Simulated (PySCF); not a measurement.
Gas-phase reaction: GeH₂ + 4 H₂O = Ge(OH)₄ + 6 H

Method: PySCF energies (xtb for GFN2) plus ideal-gas RRHO corrections (1 bar). † marks an energy on the PBE0/def2-TZVP geometry and frequencies; other levels use their own. MP2 freezes the core. 6-31G* has spherical d functions here. Open shells (unrestricted): H (multiplicity 2); the rest are closed-shell singlets. GFN2 has no spin-polarisation term. B3LYP is the form with VWN-RPA correlation. Ge: all electrons, no relativistic terms. GeH₂, Ge(OH)₄: computed as isolated molecules; such fragments, hydroxides, amides, oligomers or adducts are transient or little studied in the gas. MP2 isn't extrapolated to the basis-set limit; its ΔH°(298 K) is 818.9 kJ in def2-SVP and 886.5 kJ in def2-TZVPP. The harmonic model lacks anharmonicity and excited electronic states, which grow with temperature; levels with a mode under 35 cm⁻¹ are left out. Internal rotation in Ge(OH)₄ is treated as a harmonic vibration of one conformer, which makes the entropy rough.

```tsv
level	ΔE electronic, kJ	ΔH°(298 K), kJ	ΔS°(298 K), J/K	ΔG°(1800 K), kJ
B3LYP/6-31G*	1069	972	64	708
GFN2-xTB	1339	1249	73	964
HF/6-31G*	780	674	60	417
MP2/def2-SVP†	916	819	66	552
PBE/def2-SVP	988	894	67	624
PBE/def2-TZVP†	1048	951	66	683
PBE0/def2-SVP†	1006	908	66	641
r2SCAN/def2-TZVP†	1029	931	66	664
LDA/def2-TZVP†	1108	1011	66	744
ωB97X-V/def2-TZVP†	1044	946	66	679
```
ΔH° is lowest at HF/6-31G* and highest at GFN2-xTB. No reference value is set beside these.
